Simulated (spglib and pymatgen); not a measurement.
## LaNbO$_{4}$: a form to analyse

```cif
data_La4Nb4O16
_chemical_formula_sum 'La4 Nb4 O16'
_space_group_name_H-M_alt 'C2/c'
_space_group_IT_number 15
_space_group_name_Hall '-C 2yc'
_cell_length_a 7.38062
_cell_length_b 11.54873
_cell_length_c 5.23849
_cell_angle_alpha 90.000
_cell_angle_beta 131.057
_cell_angle_gamma 90.000
loop_
_atom_site_label
_atom_site_type_symbol
_atom_site_symmetry_multiplicity
_atom_site_Wyckoff_symbol
_atom_site_fract_x
_atom_site_fract_y
_atom_site_fract_z
_atom_site_occupancy
La1 La 4 e 0.00000 0.37057 0.25000 1
Nb1 Nb 4 e 0.00000 0.10453 0.75000 1
O1 O 8 f 0.23864 0.03229 0.18751 1
O2 O 8 f 0.34912 0.29419 0.33926 1
```

Q: Treat the ions as point charges La +3, Nb +5, O -2: what are the Madelung potentials and the lattice sum per formula unit?

A: Ewald energy -266.34 eV per LaNbO4 (-25698 kJ/mol). Potentials: La (4e) -30.72 V, Nb (4e) -50.37 V, O (8f at 0.239, 0.032, 0.188) 24.43 V, O (8f at 0.349, 0.294, 0.339) 22.74 V (zero of potential: the cell average). This is the point-charge term alone, without repulsion, polarisation or covalency.

Coordinates from mp-542724 of the Materials Project (computed, not measured). Worked out with spglib and pymatgen to 0.01 Å.
